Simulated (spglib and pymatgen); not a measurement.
The cell below is in an arbitrary setting: basis, origin, orientation and order of atoms are not standard.

```
Y2Sn5Rh3
1.0
    2.20998    13.21612     7.21512
    0.00000     0.00000    -7.21512
   -4.41997     0.00000     0.00000
Rh Sn Y
6 10 4
Direct
  0.48266   0.98690   0.99167
  0.28106   0.28530   0.89087
  0.93746   0.19460   0.71907
  0.59446   0.63300   0.54757
  0.16926   0.70780   0.33497
  0.82626   0.58340   0.16347
  0.96126   0.00510   0.23097
  0.18906   0.09850   0.34487
  0.79226   0.76440   0.64647
  0.28686   0.90780   0.89377
  0.62126   0.41190   0.06097
  0.57466   0.98410   0.53767
  0.97146   0.44360   0.23607
  0.14246   0.43310   0.82157
  0.47686   0.59780   0.98877
  0.80246   0.34630   0.65157
  0.42986   0.21340   0.46527
  0.72566   0.99070   0.11317
  0.33386   0.61740   0.41727
  0.03806   0.80310   0.76937
```

Task: Reduce this cell to its standard setting and name the space group.

Result: Orthorhombic, point group mm2, Pearson symbol oS40; the primitive cell holds 20 atoms. Sites, in one of the equivalent choices of origin:

Space group Cmc2₁ (No. 36); a = 4.420 Å, b = 26.432 Å, c = 7.215 Å, α = 90.00°, β = 90.00°, γ = 90.00°

```
atom  site  symmetry       x       y       z
----  ----  --------  ------  ------  ------
Y       4a       m..  0.0000  0.5240  0.2382
Y       4a       m..  0.0000  0.1719  0.7567
Sn      4a       m..  0.0000  0.7052  0.0496
Sn      4a       m..  0.0000  0.4036  0.1123
Sn      4a       m..  0.0000  0.0475  0.9008
Sn      4a       m..  0.0000  0.7103  0.4779
Sn      4a       m..  0.0000  0.1197  0.2311
Rh      4a       m..  0.0000  0.3937  0.4832
Rh      4a       m..  0.0000  0.2222  0.2646
Rh      4a       m..  0.0000  0.0504  0.5175
```

Coordinates from mp-30864 of the Materials Project (computed, not measured). (spglib and pymatgen; tolerance 0.01 Å.)
